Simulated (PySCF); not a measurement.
Gas-phase reaction: 2 SiOF2 = SiF4 + 2 O + Si

Computed with PySCF and rigid-rotor harmonic-oscillator thermochemistry at 1 bar. † marks an energy on the PBE0/def2-TZVP geometry and frequencies; other levels use their own. 6-31G* has spherical d functions here. Open shells (unrestricted): O (multiplicity 3), Si (multiplicity 3); the rest are closed-shell singlets. Spin-orbit splitting is ignored; it lowers the true energy and changes the entropy of O, Si. B3LYP is the form with VWN-RPA correlation. SiOF2: computed as isolated molecules; such fragments, hydroxides, amides, oligomers or adducts are transient or little studied in the gas.

B3LYP/def2-TZVP† gives ΔH°(298 K) = 1118 kJ.

Q: What do PBE0/def2-QZVP†, HF/6-31G*, BLYP/def2-TZVP† give?

A: PBE0/def2-QZVP†: 1106 kJ; HF/6-31G*: 478 kJ; BLYP/def2-TZVP†: 1177 kJ. For scale, ΔH°(298 K) is 1118 kJ at this level, 1139 kJ at ωB97M-V/def2-TZVP†, and runs from 478 to 2193 kJ over the 20 levels computed.
